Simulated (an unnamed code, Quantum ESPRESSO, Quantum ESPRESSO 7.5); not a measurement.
# 1T-PbS2, 1 layer: biaxial strain by an ASE script

Wanted: deformation of the bands of 1T-PbS2, 1 layer, driven from Python.

Program: Quantum ESPRESSO 7.5. Level of theory: plane-wave DFT, PBE, GBRV ultrasoft pseudopotentials (geometry by the unnamed code with PAW datasets; geometry under PBE). Results are calculated unless marked as measured.

**1. Starting point**

The cell holds 3 atoms: 2 S and 1 Pb. Its edges and angles: a = 3.416 Å, b = 3.416 Å, c = 17.678 Å, α = 90.0°, β = 90.0°, γ = 120.0°. It derives from PbS2. Vacuum lies along c.

This sheet is a model structure: its symmetry is held, and its stability is not tested here.

**2. Geometry from the unnamed code**

A relaxation in the unnamed code fixes the structure of this slab for the runs on it.

input.yaml reads:

```yaml
crystal:
  lattice:
    - [3.416342, 0.0, 0.0]
    - [-1.708171, 2.95863896, 0.0]
    - [0.0, 0.0, 17.6780528596]
  atoms:
    - { symbol: S, position: [0.6666666667, 0.3333333333, 0.424254869] }
    - { symbol: Pb, position: [0.0, 0.0, 0.5] }
    - { symbol: S, position: [0.3333333333, 0.6666666667, 0.575745131] }
kpoints:
  mp_grid: { grid: [12, 12, 1] }
hamiltonian:
  xc: pbe
scf:
  occupations: { method: fermi_dirac, width: 0.05 }
  convergence: { dr2_threshold: 1.0e-08 }
efield:
  axis: 3
  dipole_correction: true
  ramp_position: 0.97
  ramp_width: 0.04
relax:
  f_tol: 0.01
  cell: { fix: [c, alpha, beta] }
output:
  write_potential: true
  write_density: true
  volumetric_format: npy
```

On the command line:

```bash
dft run input.yaml --threads 2 --pin off --max-ram 4096MiB --backend cpu --events-out ev --progress --plain --runs-dir out
```

Numbers of over 12 decimals in the logs are rounded to 6 here.

What it wrote:

```text
Warning: relax.cell: scf.convergence.dr2_threshold = 1e-8 eV is looser than the 3e-10 eV advised for a relaxation that steers and ends on the stress (1e-10 eV for each atom of the cell: 3). What an SCF threshold leaves in a stress goes as its square root, and in the free energy as the threshold itself, and one threshold admits the most on a small cell: [figures from the program's tests cut] Set scf.convergence.dr2_threshold to 3e-10 eV or tighter. The threshold is an SCF's pass mark: one that does not reach it within its budget of iterations ends unconverged, or closes short of it on a stop that the run arms, and scf.convergence.dr2_threshold's page says what that costs each kind of run
Engine: dft, x86_64-unknown-linux-gnu
Pseudopotentials: kind: paw
Pseudopotential: S, paw, valence charge 6, recommended cutoff 420 eV (normal), S.paw
Pseudopotential: Pb, paw, valence charge 14, recommended cutoff 420 eV (normal), Pb.paw
Functional definition: PBE
  parameter kappa = 0.804
  parameter beta = 0.066725
  exchange = pbe_x(kappa = kappa, mu = beta*pi^2/3)
  correlation = pbe_c(beta = beta)
Crystal: 3 atoms, lattice volume = 178.685 Å³
Basis set: ecut = 420 eV, 3491 PW (Γ), exchange–correlation on 48×48×240 points (8 copies of the dense FFT grid, shifted against one another)
Bands: 17, of which v1, the nominal top of the filled ones, is band 13 counted from 1 (12 counted from 0)
Symmetry: 6 space group operations
k-points: 19 of 144 (time reversal used)
Non-local potential: S, projectors of the file, l = 0: 2, l = 1: 2, l = 2: 2
Non-local potential: Pb, projectors of the file, l = 0: 2, l = 1: 2, l = 2: 2, l = 3: 2
PAW form: soft (Blöchl's): semilocal exchange-correlation on the pseudo side does not see the compensation charge
PAW one-centre angular grid: S, 110 points (default); XC on 64 Gauss nodes
PAW one-centre angular grid: Pb, 590 points (default); XC on 64 Gauss nodes
Initial density: superposition of atomic densities (neutral atoms: chi_scale 0, normalization atom), corrected by the library's trained network
Initial wavefunctions: pseudopotential atomic-orbital guess
Functional: x = pbe(κ = 0.804, μ = 0.219515), c = pbe(β = 0.066725)
SCF iter   1: F=—  HF=-13707.601267 eV  |F-HF|=—  |Δ(HF+E_count)|=         —  Δρ=1.70e-3  dr2=5.01e-3  ethr=1.77e-3  p=0.000 e·Å  D=4.35e-4 V/Å  ΔV_dip=-0.01 eV  dr2_dipole=3.08e-7  V_vac-E_F(+/−)=5.58/5.59 eV  ⟨swp⟩=12.1  Hψ=2895  notcnv=0
efield: sawtooth ramp at fractional position 0.9700 (set: `efield.ramp_position`, or a place that a band, a saddle search or an elastic batch's reference lends), width 0.0400; the density the first Hamiltonian is built on has a dipole p = 0.000 e·Å; the dipole correction subtracts the counter field D = 4.35e-4 V/Å, which shifts the + side's vacuum level by -0.01 eV against the − side's; the planar-averaged density in the ramp window peaks in size at 5.3e-5 e/Å³
preconditioner: auto → none  [insulator: Δε(μ)=1.262 eV  Ē_g=15.395 eV  σ=0.050 eV  W_gap=1.00  n_scr=10 (ndim 8)  ℏωp=14.2 eV  f_vac=0.648  D(μ)=0.00/eV (n_scr^D=0)  ε∞_Penn≈1.8]
SCF iter   2: F=—  HF=-13707.597052 eV  |F-HF|=—  |Δ(HF+E_count)|=   4.21e-3  Δρ=7.02e-4  dr2=5.85e-4  ethr=1.93e-5  p=0.000 e·Å  D=4.03e-5 V/Å  ΔV_dip=-0.00 eV  dr2_dipole=2.85e-7  V_vac-E_F(+/−)=5.56/5.56 eV  ⟨swp⟩=3.5  Hψ=946  notcnv=0
SCF iter   3: F=—  HF=-13707.598110 eV  |F-HF|=—  |Δ(HF+E_count)|=   1.06e-3  Δρ=3.10e-4  dr2=2.74e-4  ethr=2.25e-6  p=0.001 e·Å  D=6.17e-4 V/Å  ΔV_dip=-0.01 eV  dr2_dipole=1.08e-5  V_vac-E_F(+/−)=5.57/5.58 eV  ⟨swp⟩=3.0  Hψ=707  notcnv=0
SCF iter   4: F=—  HF=-13707.598278 eV  |F-HF|=—  |Δ(HF+E_count)|=   1.68e-4  Δρ=1.58e-4  dr2=2.63e-4  ethr=1.05e-6  p=-0.001 e·Å  D=-1.46e-3 V/Å  ΔV_dip=0.03 eV  dr2_dipole=7.06e-5  V_vac-E_F(+/−)=5.57/5.54 eV  ⟨swp⟩=3.2  Hψ=683  notcnv=0
SCF iter   5: F=—  HF=-13707.598257 eV  |F-HF|=—  |Δ(HF+E_count)|=   2.12e-5  Δρ=8.51e-5  dr2=4.53e-5  ethr=1.01e-6  p=0.001 e·Å  D=5.53e-4 V/Å  ΔV_dip=-0.01 eV  dr2_dipole=9.24e-6  V_vac-E_F(+/−)=5.55/5.56 eV  ⟨swp⟩=1.9  Hψ=370  notcnv=0
SCF iter   6: F=—  HF=-13707.598261 eV  |F-HF|=—  |Δ(HF+E_count)|=   4.57e-6  Δρ=2.41e-5  dr2=4.19e-6  ethr=1.74e-7  p=0.000 e·Å  D=1.84e-4 V/Å  ΔV_dip=-0.00 eV  dr2_dipole=1.07e-6  V_vac-E_F(+/−)=5.56/5.56 eV  ⟨swp⟩=2.0  Hψ=411  notcnv=0
SCF iter   7: F=—  HF=-13707.598228 eV  |F-HF|=—  |Δ(HF+E_count)|=   3.31e-5  Δρ=9.59e-6  dr2=5.53e-7  ethr=1.61e-8  p=0.000 e·Å  D=4.53e-5 V/Å  ΔV_dip=-0.00 eV  dr2_dipole=8.40e-8  V_vac-E_F(+/−)=5.56/5.56 eV  ⟨swp⟩=2.5  Hψ=451  notcnv=0
SCF iter   8: F=—  HF=-13707.598228 eV  |F-HF|=—  |Δ(HF+E_count)|=   2.14e-7  Δρ=4.28e-6  dr2=4.81e-8  ethr=2.13e-9  p=0.000 e·Å  D=1.32e-6 V/Å  ΔV_dip=-0.00 eV  dr2_dipole=8.55e-10  V_vac-E_F(+/−)=5.56/5.56 eV  ⟨swp⟩=2.4  Hψ=605  notcnv=0
SCF iter   9: F=—  HF=-13707.598228 eV  |F-HF|=—  |Δ(HF+E_count)|=   5.27e-9  Δρ=1.94e-6  dr2=1.23e-8  ethr=3.85e-11  p=-0.000 e·Å  D=-7.82e-7 V/Å  ΔV_dip=0.00 eV  dr2_dipole=3.10e-10  V_vac-E_F(+/−)=5.56/5.56 eV  ⟨swp⟩=10.9  Hψ=2553  notcnv=0
SCF iter  10: F=-13707.598228 eV  HF=-13707.598228 eV  |F-HF|=2.00e-11  |Δ(HF+E_count)|=   2.52e-9  Δρ=2.56e-7  dr2=2.07e-10  ethr=3.85e-11  p=-0.000 e·Å  D=-4.33e-7 V/Å  ΔV_dip=0.00 eV  dr2_dipole=2.87e-12  V_vac-E_F(+/−)=5.56/5.56 eV  ⟨swp⟩=10.3  Hψ=2372  notcnv=0
SCF 1 converged in 10 iterations: F = -13707.598228 eV  dr2 = 2.07e-10
  greatest PAW one-centre occupation: 0.984 electrons in one spin orbital (limit 2), on the Pb atom at site 1 (counted from 0), in its partial waves of l = 2
relax step   1: F+E_penalty+E_count = -13707.59822848 eV  Δ(F+E_penalty+E_count) = +0.000e0 eV  max|allowed force component| = 5.734e0 eV/Å  Δτ_max = 0.0000 Å  P = +15.602 GPa  Ω = 178.685 Å³  fix = [c, alpha, beta]  reactions: c +13.769 GPa  (10 SCF iters, accepted)
Crystal: 3 atoms, lattice volume = 187.107 Å³
Basis set: ecut = 420 eV, 3629 PW (Γ), exchange–correlation on 48×48×240 points (8 copies of the dense FFT grid, shifted against one another)
Initial density: handed on by an earlier stage of this run
Initial wavefunctions: those handed on with the density
iter 1 solved again at ethr=5.54e-4 eV; its pass at ethr=3.10e-3 eV (dr2=1.44e-1 eV) is discarded
SCF iter   1: F=—  HF=-13709.652023 eV  |F-HF|=—  |Δ(HF+E_count)|=         —  Δρ=7.69e-3  dr2=1.45e-1  ethr=5.54e-4  p=-0.000 e·Å  D=-3.95e-7 V/Å  ΔV_dip=0.00 eV  dr2_dipole=1.17e-11  V_vac-E_F(+/−)=5.61/5.61 eV  ⟨swp⟩=1.5  Hψ=2942  notcnv=0
[...]
relax step   4: F+E_penalty+E_count = -13710.39091050 eV  Δ(F+E_penalty+E_count) = -1.839e-1 eV  max|allowed force component| = 2.063e-1 eV/Å  Δτ_max = 0.0097 Å  P = +0.711 GPa  Ω = 220.190 Å³  energy of the carried Pulay correction = -1.466e-3 eV  fix = [c, alpha, beta]  reactions: c +0.459 GPa  (9 SCF iters, accepted)
[...]
relax step   5: F+E_penalty+E_count = -13710.40814627 eV  Δ(F+E_penalty+E_count) = -1.724e-2 eV  max|allowed force component| = 4.011e-2 eV/Å  Δτ_max = 0.0022 Å  P = +0.122 GPa  Ω = 225.800 Å³  energy of the carried Pulay correction = -1.641e-3 eV  fix = [c, alpha, beta]  reactions: c +0.081 GPa  (8 SCF iters, accepted)
[...]
relax step   6: F+E_penalty+E_count = -13710.40868337 eV  Δ(F+E_penalty+E_count) = -5.371e-4 eV  max|allowed force component| = 8.995e-3 eV/Å  Δτ_max = 0.0029 Å  P = -0.008 GPa  Ω = 226.866 Å³  energy of the carried Pulay correction = -1.674e-3 eV  fix = [c, alpha, beta]  reactions: c -0.028 GPa  (7 SCF iters, accepted)
[...]
relax step   7: F+E_penalty+E_count = -13710.41361498 eV  Δ(F+E_penalty+E_count) = -4.932e-3 eV  max|allowed force component| = 9.158e-3 eV/Å  Δτ_max = 0.0000 Å  P = +0.032 GPa  Ω = 226.866 Å³  fix = [c, alpha, beta]  reactions: c -0.020 GPa  stress off target by 5.80e-2 GPa on what of the cell is left free  SCF on the basis re-selected at this cell (its energy is not comparable with the rows above)  (6 SCF iters)
[...]
relax step   8: F+E_penalty+E_count = -13710.41377627 eV  Δ(F+E_penalty+E_count) = -1.613e-4 eV  max|allowed force component| = 2.847e-3 eV/Å  Δτ_max = 0.0029 Å  P = +0.002 GPa  Ω = 227.575 Å³  energy of the carried Pulay correction = -1.689e-5 eV  fix = [c, alpha, beta]  reactions: c -0.006 GPa  (7 SCF iters, accepted)
iter 1 solved again at ethr=8.65e-7 eV; its pass at ethr=3.10e-3 eV (dr2=2.25e-4 eV) is discarded
SCF iter   1: F=—  HF=-13710.413889 eV  |F-HF|=—  |Δ(HF+E_count)|=         —  Δρ=4.13e-6  dr2=7.41e-9  ethr=8.65e-7  p=0.000 e·Å  D=5.15e-7 V/Å  ΔV_dip=-0.00 eV  dr2_dipole=7.86e-12  V_vac-E_F(+/−)=6.38/6.38 eV  ⟨swp⟩=3.7  Hψ=3178  notcnv=0
efield: sawtooth ramp at fractional position 0.9700 (set: `efield.ramp_position`, or a place that a band, a saddle search or an elastic batch's reference lends), width 0.0400; the density the first Hamiltonian is built on has a dipole p = 0.000 e·Å; the dipole correction subtracts the counter field D = 5.15e-7 V/Å, which shifts the + side's vacuum level by -0.00 eV against the − side's; the planar-averaged density in the ramp window peaks in size at 3.4e-7 e/Å³
eigensolver tolerance schedule: the retry pair's looser diagonalisation over-reported the residual by 30380.51 of it (diagonalisation noise at an unbounded share of the residual, at the tolerance the schedule requests for it); recorded, not acted on — ethr = c·dr2/N_el stays at c = 1.0e-1
preconditioner: auto → none  [insulator: Δε(μ)=0.726 eV  Ē_g=13.574 eV  σ=0.050 eV  W_gap=1.00  n_scr=16 (ndim 8)  ℏωp=12.6 eV  f_vac=0.631  D(μ)=0.00/eV (n_scr^D=0)  ε∞_Penn≈1.9]
SCF iter   2: F=—  HF=-13710.413790 eV  |F-HF|=—  |Δ(HF+E_count)|=   9.89e-5  Δρ=2.41e-6  dr2=1.26e-8  ethr=2.85e-11  p=-0.000 e·Å  D=-1.25e-6 V/Å  ΔV_dip=0.00 eV  dr2_dipole=2.12e-10  V_vac-E_F(+/−)=6.38/6.38 eV  ⟨swp⟩=14.9  Hψ=3181  notcnv=0
SCF iter   3: F=-13710.413794 eV  HF=-13710.413791 eV  |F-HF|=2.90e-6  |Δ(HF+E_count)|=   1.52e-6  Δρ=1.63e-6  dr2=3.42e-9  ethr=2.85e-11  p=0.000 e·Å  D=3.31e-6 V/Å  ΔV_dip=-0.00 eV  dr2_dipole=7.85e-10  V_vac-E_F(+/−)=6.38/6.38 eV  ⟨swp⟩=6.9  Hψ=2145  notcnv=0
SCF 9 converged in 3 iterations: F = -13710.413794 eV  dr2 = 3.42e-9
relax step   9: F+E_penalty+E_count = -13710.41379418 eV  Δ(F+E_penalty+E_count) = -1.791e-5 eV  max|allowed force component| = 2.868e-3 eV/Å  Δτ_max = 0.0000 Å  P = +0.002 GPa  Ω = 227.575 Å³  fix = [c, alpha, beta]  reactions: c -0.006 GPa  stress off target by 6.60e-3 GPa on what of the cell is left free  SCF on the basis re-selected at this cell (its energy is not comparable with the rows above)  (3 SCF iters)
basis re-selected at this cell: Δ(F+E_penalty+E_count) = -1.791e-5 eV, ΔP = -0.000 GPa vs the last step (what re-selecting the basis moved, of the pressure what is left beyond the Pulay correction that the steps carried, after the strain that the cell walked since its last selection, with what the two solves' SCF thresholds leave and, on support functions, any second-order correction that the steps lacked; it is no m [...]
WARN: The input density's exchange-correlation potential varies sharply where the density is thin. Do not read a vacuum level from v_tot or v_xc, or from such a field of the output density. On a cell that repeats whose density bears no net charge and no dipole along the vacuum's axis use v_es (v_loc + v_h of the components); under efield.dipole_correction with no amplitude use v_es + v_field, which holds any external [...]
SCF converged after 3 iterations
Free energy (F): -13710.413794 eV
Harris-Foulkes:  -13710.413791 eV  (|F-HF|=2.90e-6)
Internal energy: -13710.413721 eV  (E = F + TS)
E sigma→0 (E₀):  -13710.413758 eV
Entropy (-TS):   -0.000073 eV (-0.024 meV/atom)
Fermi energy:    -2.220710 eV
Dipole field:    D = -0.000032 V/Å  (p = -0.000040 e·Å, saw-weighted, corrected)
Work function:   Φ+ = 6.3799 eV   Φ− = 6.3793 eV
Levels:          The Fermi level and band energies are counted from a zero that moves with the ramp; work functions are not
--- Per-component energies (eV) ---
  E_band       = -301.576283
  E_kinetic    = 500.541688
  E_local      = -9614.440855  (includes V_loc(G=0)·N_el)
  E_nonlocal   = 410.215111
  E_hartree    = 4529.926680
  E_xc         = -410.460758
  E_vxc        = -301.792164  (∫ρ·V_xc dr)
  E_paw        = -11613.333105  (= ΣΔE_a)
  E_vpaw       = -355.954660  (= ΣTr[D̂ρ^β])
  E_aug_tail   = 0.000053  (compensation charges beyond the density's cutoff)
  E_efield     = 0.000000  (sawtooth field / dipole correction)
  E_vefield    = 0.000147  (∫n·V_field dr)
  E_ewald      = 2487.137465
  E_smearing   = -0.000073  (= −TS)
  E_closure    = 0.000000  (closes the sum)
  Σ components = -13710.413794   (vs F -13710.413794, Δ=0.00e0)
--- Forces (eV/Å), atoms counted from 1 ---
  atom   1  S     -0.00000000     0.00000000     0.00286901
  atom   2  Pb    -0.00000000     0.00000000    -0.00006070
  atom   3  S      0.00000000    -0.00000000    -0.00280397
  max |Σ_I F_I| component: 4.34e-6 eV/Å
--- Stress (GPa, compression-positive) ---
        0.006602       0.000000       0.000000
        0.000000       0.006602      -0.000000
        0.000000      -0.000000      -0.006186
  P = ⅓ Tr σ = 0.0023 GPa (0.023 kbar)
--- Band table (eV; the first three rows and the last of 19) ---
  k-point 0: bands = [... 9 lower, -3.1568, -3.1568, -2.6399, -2.6399, -1.4804, 1.0000, 2.7491, 2.7491]
  k-point 1: bands = [... 9 lower, -3.3440, -3.2985, -2.9218, -2.6229, -1.2212, 1.3469, 2.5665, 2.8827]
  k-point 2: bands = [... 9 lower, -3.6154, -3.5292, -3.2339, -2.6256, -0.9792, 1.7974, 2.7016, 3.1975]
  k-point 18: bands = [... 9 lower, -5.6092, -5.2633, -3.1025, -3.1025, -1.0961, 3.1873, 3.1873, 4.3997]
--- Relaxed structure (7 steps of the walk, 7 accepted, 2 SCFs on fresh bases) ---
  F+E_penalty+E_count = -13710.41379418 eV   max|allowed force component| = 2.868e-3 eV/Å   (the final SCF, on the basis selected at the relaxed cell)
  cell:  # Å, volume = 227.5751 Å³
    - [3.855492, 0, 0]
    - [-1.927746, 3.338954, 0]
    - [0, 0, 17.6780528596]
  atoms:
    - { symbol: S, position: [0.666667, 0.333333, 0.412594] }
    - { symbol: Pb, position: [0, 0, 0.500000] }
    - { symbol: S, position: [0.333333, 0.666667, 0.587406] }
```

Elapsed: 21 s, on 2 threads of Intel Xeon Platinum 8488C (Sapphire Rapids), shared host; peak memory 0.51 GiB.

Relaxation path:

```csv
step,energy less that of the first step (eV),largest force component (eV/Å),pressure (GPa),volume (Å³)
1,0.0000,5.7342,15.60,178.68
2,-2.0115,1.6636,6.51,187.11
3,-2.6087,0.7883,2.75,205.74
4,-2.7927,0.2063,0.71,220.19
5,-2.8099,0.0401,0.12,225.80
6,-2.8105,0.0090,-0.01,226.87
7*,-2.8154,0.0092,0.03,226.87
8,-2.8155,0.0028,0.00,227.58
9*,-2.8156,0.0029,0.00,227.58
```

Relaxation steps marked * repeat the geometry before them on a plane-wave basis chosen anew for their cell, so energy and pressure can jump there.

```csv
cell as run,before,after,change
a (Å),3.416,3.855,+12.9 %
b (Å),3.416,3.855,+12.9 %
```

The atoms that moved most (Å, along periodic axes as changes of fractional coordinates times the final cell, across vacuum about the mean position):

```csv
atom,dx,dy,dz,length
S1,0.000,0.000,-0.206,0.206
S3,0.000,0.000,0.206,0.206
```

The relaxed structure:

```xyz
3
Lattice="3.8555 0.0000 0.0000 -1.9277 3.3390 0.0000 0.0000 0.0000 17.6781" Properties=species:S:1:pos:R:3
S     1.9277    1.1130    7.2939
Pb    0.0000    0.0000    8.8390
S     0.0000    2.2260   10.3842
```

This step gave:

```
free energy                                                      : -13710.4138 eV
Fermi energy                                                     : -2.221 eV
gap by band count                                                : 0.7261 eV
symmetry operations                                              : 6
dipole along the normal                                          : -4.03e-5 e·Å
vacuum level at the upper face over a Fermi level inside the gap : 6.380 eV
vacuum level at the lower face over a Fermi level inside the gap : 6.379 eV
```

[end of part 1 of 2]

[Logs are printed without paths, hosts, clocks, repeated set-up lines and the standing remarks that a program may print on its own settings, such as how far it seeks lower states.]

[Hosts, paths, dates, database ids (printed as entryN), source tags and the programs' standing remarks are cut or masked in the printed files.]

[Maps of the electrostatic potential energy from the unnamed code leave out the sawtooth potential of an applied field or a dipole correction, so their vacuum need not be flat; planar profiles and work functions include it.]
